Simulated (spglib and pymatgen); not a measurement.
```
LuHg
1.0
    3.61003     0.00000     0.00000
    0.00000     3.61003     0.00000
    0.00000     0.00000     3.61003
Lu Hg
1 1
Direct
  0.50000   0.50000   0.50000
  0.00000   0.00000   0.00000
```

Problem. Compute the reciprocal basis b1, b2, b3 (a_i·b_j = 2π δ_ij).

Solution. rows in 1/Å:
```
1.7405  0.0000  0.0000
0.0000  1.7405  0.0000
0.0000  0.0000  1.7405
```

Zone volume 5.272 Å⁻³.

Problem. How many irreducible k-points remain of a Γ-centred 10×10×10 mesh, with time reversal?

Solution. 56 of 1000.

Structure: Materials Project mp-2522, relaxed with DFT. (spglib and pymatgen; tolerance 0.01 Å.)
